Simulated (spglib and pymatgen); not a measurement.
# TiNi in I4/mmm

Space group I4/mmm (No. 139); a = b = 6.1140 Å, c = 11.4702 Å, α = β = γ = 90.00°

```
atom  site  symmetry       x       y       z
----  ----  --------  ------  ------  ------
Ti      4e       4mm  0.0000  0.0000  0.2710
Ti      4d      -4m2  0.0000  0.5000  0.2500
Ti      4c      mmm.  0.0000  0.5000  0.0000
Ti      2b     4/mmm  0.0000  0.0000  0.5000
Ti      2a     4/mmm  0.0000  0.0000  0.0000
Ni     16m       ..m  0.2237  0.2237  0.1293
```

All Ti atoms are moved by 0.15 Å along [111], the rest is kept.

Question: Which space group has the crystal after this change?

Answer: Monoclinic, point group m (order 2, from 16), Pearson symbol mS32. (No energy is implied.) Sites in one of the equivalent settings:

Space group Cm (No. 8); a = b = 8.6465 Å, c = 7.1821 Å, α = γ = 90.00°, β = 127.01°

```
atom  site  symmetry       x       y       z
----  ----  --------  ------  ------  ------
Ti      2a         m  0.2710  0.0000  0.5211
Ti      2a         m  0.2290  0.5000  0.4371
Ti      4b         1  0.0000  0.2500  0.4791
Ti      4b         1  0.2500  0.2500  0.9791
Ti      2a         m  0.0000  0.5000  0.9791
Ti      2a         m  0.0000  0.0000  0.9791
Ni      2a         m  0.3530  0.0000  0.2586
Ni      2a         m  0.1470  0.5000  0.7414
Ni      4b         1  0.1293  0.2237  0.2586
Ni      4b         1  0.3707  0.2763  0.7414
Ni      2a         m  0.4056  0.5000  0.2586
Ni      2a         m  0.0944  0.0000  0.7414
```

The structure is the DFT-relaxed one (GGA, GGA+U or r2SCAN) of Materials Project entry mp-1190013. (spglib and pymatgen; tolerance 0.01 Å.)
